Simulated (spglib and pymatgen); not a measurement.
Space group I4/mmm (No. 139); a = b = 3.9424 Å, c = 13.7223 Å, α = β = γ = 90.00°

```csv
atom,site,symmetry,x,y,z
Rb,2a,4/mmm,0.0000,0.0000,0.0000
P,4e,4mm,0.0000,0.0000,0.3426
Ir,4d,-4m2,0.0000,0.5000,0.2500
```

Generate every atomic position in the conventional cell.

10 atoms, in fractional coordinates:

```
atom       x       y       z
----  ------  ------  ------
Rb    0.0000  0.0000  0.0000
Rb    0.5000  0.5000  0.5000
P     0.0000  0.0000  0.3426
P     0.0000  0.0000  0.6574
P     0.5000  0.5000  0.1574
P     0.5000  0.5000  0.8426
Ir    0.0000  0.5000  0.2500
Ir    0.0000  0.5000  0.7500
Ir    0.5000  0.0000  0.2500
Ir    0.5000  0.0000  0.7500
```

The structure is the DFT-relaxed one (GGA, GGA+U or r2SCAN) of Materials Project entry mp-1206529. Analysis: spglib and pymatgen, 0.01 Å.
